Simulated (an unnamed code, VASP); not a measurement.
# Cross-check of Ga4PN3 between VASP and the unnamed code

Aim: how closely do two programs agree when they are given the same cell, functional and k mesh? The cell is generated by rule, not measured, and may not be a known phase. The cell is taken from a series of runs on this material, whose earlier steps may have relaxed, scaled, displaced or heated it; both programs get it as it stands.

Program: the unnamed code. Level of theory: plane waves, with VASP 6.6.1 beside it; LDA. Results are calculated unless marked as measured.

### Step 1. Set-up

It takes space group P-43m (No. 215, cubic). Conventional cell: a = 4.698 Å, b = 4.698 Å, c = 4.698 Å, α = 90.00°, β = 90.00°, γ = 90.00°. N has 4 Ga at 1.99 Å nearest. P has 4 Ga at 2.20 Å nearest. Nearest to Ga lie 3 N at 1.99 Å and 1 P at 2.20 Å. Farther neighbours and most contacts between anions are not listed.

Structure file:

```xyz
8
Lattice="4.6985 0.0000 0.0000 0.0000 4.6985 0.0000 0.0000 0.0000 4.6985" Properties=species:S:1:pos:R:3 pbc="T T T"
N     1.1746    1.1746    1.1746
N     3.5238    3.5238    1.1746
N     3.5238    1.1746    3.5238
P     1.1746    3.5238    3.5238
Ga    4.6056    0.0928    0.0928
Ga    2.4421    2.2564    0.0928
Ga    2.4421    0.0928    2.2564
Ga    4.6056    2.2564    2.2564
```

### Step 2. VASP: relaxation of cell and atoms, LDA, pair 1

The relaxed volume is the usual yardstick between codes: in a stiff, nearly cubic crystal its relative difference is about their pressure difference at one cell divided by the bulk modulus.

Lines of VASP's logs that name or quote its potential files are left out.

Contents of INCAR:

```
SYSTEM = Ga4PN3
PREC = Accurate
ENCUT = 600
EDIFF = 1E-07
NELM = 120
ISMEAR = 0
SIGMA = 0.02
LREAL = .FALSE.
ALGO = Normal
GGA = CA
NBANDS = 44
LORBIT = 11
LWAVE = .FALSE.
LCHARG = .FALSE.
ISIF = 3
IBRION = 2
NSW = 80
EDIFFG = -0.005
LASPH = .TRUE.
GGA_COMPAT = .FALSE.
NELMIN = 4
KPAR = 2
```

Contents of POSCAR:

```
Ga4PN3
1.0
    4.6984510000      0.0000000000      0.0000000000
    0.0000000000      4.6984510000      0.0000000000
    0.0000000000      0.0000000000      4.6984510000
N P Ga
3 1 4
Direct
    0.2500000532      0.2500000532      0.2500000532
    0.7500001596      0.7500001596      0.2500000532
    0.7500001596      0.2500000532      0.7500001596
    0.2500000532      0.7500001596      0.7500001596
    0.9802424246      0.0197575754      0.0197575754
    0.5197576818      0.4802425310      0.0197575754
    0.5197576818      0.0197575754      0.4802425310
    0.9802424246      0.4802425310      0.4802425310
```

Contents of KPOINTS:

```
Automatic mesh
0
Gamma
6 6 6
0 0 0
```

PAW data sets: N, P and Ga_d (LDA family, release 64).

Launch:

```bash
> mpirun -np 2 vasp_std
```

Numbers of over 12 decimals in the logs are rounded to 6 here.

The program printed:

```text
[banner, memory and clock lines left out]
running    2 mpi-ranks, on    1 nodes
 distrk:  each k-point on    1 cores,    2 groups
 distr:  one band on    1 cores,    1 groups

 POSCAR found type information on POSCAR N P Ga
 POSCAR found :  3 types and       8 ions
 LDA part: xc-table for (Slater(with rela. corr.)+CA(PZ))
 , standard interpolation
 POSCAR, INCAR and KPOINTS ok, starting setup
 FFT: planning ... GRIDC
 FFT: planning ... GRID_SOFT
 FFT: planning ... GRID
 WAVECAR not read
 entering main loop
       N       E                     dE             d eps       ncg     rms          rms(c)
DAV:   1     0.793156705376E+03    0.79316E+03   -0.36227E+04  1908   0.316E+03
DAV:   2     0.102539660059E+03   -0.69062E+03   -0.66647E+03  1792   0.745E+02
DAV:   3    -0.441385670269E+02   -0.14668E+03   -0.14198E+03  2044   0.227E+02
DAV:   4    -0.566471988001E+02   -0.12509E+02   -0.12389E+02  2212   0.652E+01
DAV:   5    -0.570779133342E+02   -0.43071E+00   -0.42938E+00  2312   0.122E+01    0.143E+01
DAV:   6    -0.507482563472E+02    0.63297E+01   -0.26432E+01  3252   0.502E+01    0.618E+00
DAV:   7    -0.506920870167E+02    0.56169E-01   -0.34172E+00  1972   0.108E+01    0.383E+00
DAV:   8    -0.506229428259E+02    0.69144E-01   -0.99625E-01  2656   0.519E+00    0.147E+00
DAV:   9    -0.505869644323E+02    0.35978E-01   -0.21027E-01  2292   0.428E+00    0.790E-01
DAV:  10    -0.505883372231E+02   -0.13728E-02   -0.22246E-02  2232   0.161E+00    0.280E-01
DAV:  11    -0.505878570746E+02    0.48015E-03   -0.59769E-03  2400   0.956E-01    0.105E-01
DAV:  12    -0.505879656065E+02   -0.10853E-03   -0.12633E-03  2020   0.213E-01    0.524E-02
DAV:  13    -0.505879840562E+02   -0.18450E-04   -0.10890E-04  2932   0.121E-01    0.376E-02
DAV:  14    -0.505879727374E+02    0.11319E-04   -0.62092E-05  2536   0.909E-02    0.105E-02
DAV:  15    -0.505879735339E+02   -0.79656E-06   -0.77998E-06  2120   0.152E-02    0.832E-03
DAV:  16    -0.505879735586E+02   -0.24718E-07   -0.38013E-07  1920   0.371E-03
   1 F= -.50587974E+02 E0= -.50587902E+02  d E =-.505880E+02
[...]
2 F= -.50588503E+02 E0= -.50588431E+02  d E =-.529149E-03
[...]
3 F= -.50588729E+02 E0= -.50588658E+02  d E =-.755699E-03
[...]
4 F= -.50588729E+02 E0= -.50588658E+02  d E =-.755776E-03
[...]
5 F= -.50588730E+02 E0= -.50588658E+02  d E =-.756215E-03
[...]
6 F= -.50588736E+02 E0= -.50588664E+02  d E =-.589233E-05
 trial-energy change:   -0.000006  1 .order   -0.000008   -0.000030    0.000014
 step:   0.5710(harm=  0.6308)  dis= 0.00020  next Energy=   -50.588739 (dE=-0.876E-05)
 bond charge predicted
       N       E                     dE             d eps       ncg     rms          rms(c)
DAV:   1    -0.505887386073E+02   -0.29684E-05   -0.78426E-04  2152   0.187E-01    0.138E-02
DAV:   2    -0.505887390880E+02   -0.48068E-06   -0.41746E-05  2420   0.686E-02    0.515E-03
DAV:   3    -0.505887388628E+02    0.22519E-06   -0.57903E-06  2576   0.149E-02    0.219E-03
DAV:   4    -0.505887387930E+02    0.69800E-07   -0.46014E-07  1764   0.420E-03
   7 F= -.50588739E+02 E0= -.50588667E+02  d E =-.901976E-05
 curvature:  -0.32 expect dE=-0.162E-05 dE for cont linesearch -0.163E-06
 trial: gam=-0.11453 g(F)=  0.924E-08 g(S)=  0.502E-05 ort = 0.417E-05 (trialstep = 0.858E+00)
 search vector abs. value=  0.453E-05
 reached required accuracy - stopping structural energy minimisation
```

From OUTCAR (step 2):

```text
ion  position               nearest neighbor table
   1  0.250  0.250  0.250-   5 1.99   8 1.99   7 1.99   6 1.99
   2  0.750  0.750  0.250-   5 1.99   7 1.99   8 1.99   6 1.99
   3  0.750  0.250  0.750-   5 1.99   6 1.99   8 1.99   7 1.99
   4  0.250  0.750  0.750-   5 2.20   6 2.20   7 2.20   8 2.20
   5  0.980  0.020  0.020-   3 1.99   2 1.99   1 1.99   4 2.20
   6  0.520  0.480  0.020-   3 1.99   2 1.99   1 1.99   4 2.20
   7  0.520  0.020  0.480-   2 1.99   3 1.99   1 1.99   4 2.20
   8  0.980  0.480  0.480-   2 1.99   3 1.99   1 1.99   4 2.20

  LATTYP: Found a simple cubic cell.
 ALAT       =     4.6984510000

 Subroutine GETGRP returns: Found 24 space group operations
 (whereof  6 operations were pure point group operations)

The static configuration has the point symmetry C_3v.
 The point group associated with its full space group is T_d .

 Found     20 irreducible k-points:

   k-points           NKPTS =     20   k-points in BZ     NKDIM =     20   number of bands    NBANDS=     44

   dimension x,y,z NGX =    40 NGY =   40 NGZ =   40
   dimension x,y,z NGXF=    80 NGYF=   80 NGZF=   80

   ENCUT  =  600.0 eV  44.10 Ry    6.64 a.u.   9.38  9.38  9.38*2*pi/ulx,y,z

   NELECT =      72.0000    total number of electrons

 k-points in reciprocal lattice and weights: Automatic mesh
   0.00000000  0.00000000  0.00000000       0.005
   0.16666667  0.00000000  0.00000000       0.028
   0.33333333  0.00000000  0.00000000       0.028
   0.50000000  0.00000000  0.00000000       0.014
   0.16666667  0.16666667  0.00000000       0.056
   0.33333333  0.16666667  0.00000000       0.111
   0.50000000  0.16666667  0.00000000       0.056
   0.33333333  0.33333333  0.00000000       0.056
   0.50000000  0.33333333  0.00000000       0.056
[...]
0.50000000  0.50000000  0.33333333       0.028
   0.50000000  0.50000000  0.50000000       0.005

 average (electrostatic) potential at core
       1 -62.2255       2 -62.2256       3 -62.2256       4 -82.5828       5 -65.0497
       6 -65.0497       7 -65.0497       8 -65.0497

 E-fermi :   5.5214

 k-point     1 :       0.0000    0.0000    0.0000
  band No.  band energies     occupation
    ...
     33       2.4483      2.00000
     34       5.3361      2.00000
     35       5.5153      1.33360
     36       5.5153      1.33323
     37       5.5153      1.33317
     38       7.9158      0.00000
     39       7.9158      0.00000
     40       9.4977      0.00000
     41       9.9288      0.00000
     42       9.9288      0.00000
    ...

 k-point     2 :       0.1667    0.0000    0.0000
  band No.  band energies     occupation
    ...
     32       2.5597      2.00000
     33       2.5597      2.00000
     34       4.6125      2.00000
     35       5.2680      2.00000
     36       5.2680      2.00000
     37       6.2140      0.00000
     38       8.3077      0.00000
     39       8.4202      0.00000
     40       9.9519      0.00000
     41      10.2446      0.00000
    ...

 k-point     3 :       0.3333    0.0000    0.0000
  band No.  band energies     occupation
    ...
     32       2.8793      2.00000
     33       2.8793      2.00000
     34       3.4250      2.00000
     35       4.7324      2.00000
     36       4.7324      2.00000
     37       7.2961      0.00000
     38       9.1546      0.00000
     39       9.5725      0.00000
     40      10.2816      0.00000
     41      11.3689      0.00000
    ...

  Total       -0.0166608     -0.0166608     -0.0166608      0.0000000      0.0000000     -0.0000000
  in kB       -0.2564396     -0.2564396     -0.2564396      0.0000000      0.0000000     -0.0000000
  external PRESSURE =      -0.2564396 kB  Pullay stress =       0.0000000 kB

  energy-cutoff  :      600.00
  volume of cell :      104.09
      direct lattice vectors                 reciprocal lattice vectors
     4.704065451 -0.000000000  0.000000000     0.212582076  0.000000000  0.000000000
    -0.000000000  4.704065451  0.000000000     0.000000000  0.212582076 -0.000000000
    -0.000000000  0.000000000  4.704065451    -0.000000000 -0.000000000  0.212582076

 POSITION                                       TOTAL-FORCE (eV/Angst)
 -----------------------------------------------------------------------------------
      1.17602      1.17602      1.17602        -0.000000     -0.000000      0.000000
      3.52805      3.52805      1.17602        -0.000000     -0.000000     -0.000000
      3.52805      1.17602      3.52805        -0.000000     -0.000000     -0.000000
      1.17602      3.52805      3.52805        -0.000000     -0.000000     -0.000000
      4.61210      0.09196      0.09196         0.000126     -0.000126     -0.000126
      2.44400      2.26007      0.09196        -0.000126      0.000126     -0.000126
      2.44400      0.09196      2.26007        -0.000126     -0.000126      0.000126
      4.61210      2.26007      2.26007         0.000126      0.000126      0.000126
 -----------------------------------------------------------------------------------
    total drift:                               -0.001105      0.000521      0.001043

  FREE ENERGIE OF THE ION-ELECTRON SYSTEM (eV)
  ---------------------------------------------------
  free  energy   TOTEN  =       -50.5887387930 eV

  energy  without entropy=      -50.5885959575  energy(sigma->0) =      -50.58866738

 reached required accuracy - stopping structural energy minimisation

 total charge
# of ion       s       p       d       tot
------------------------------------------
    1        1.214   2.428   0.000   3.642
    2        1.214   2.428   0.000   3.642
    3        1.214   2.428   0.000   3.642
    4        1.019   1.704   0.000   2.723
    5        0.824   0.906  10.129  11.858
    6        0.824   0.906  10.129  11.858
    7        0.824   0.906  10.129  11.858
    8        0.824   0.906  10.129  11.858
--------------------------------------------------
tot          7.955  12.610  40.514  61.079

[... 3 further parts left out ...]
```

[end of part 1 of 2]

[Lines on the potential files, build, host, timing and source positions are cut from VASP's logs without a mark.]

[Logs are printed without paths, hosts, clocks, repeated set-up lines and the standing remarks that a program may print on its own settings, such as how far it seeks lower states.]

[Hosts, paths, dates, database ids (printed as entryN), source tags and the programs' standing remarks are cut or masked in the printed files.]

[VASP runs that did not converge can be left out without a line of their own.]
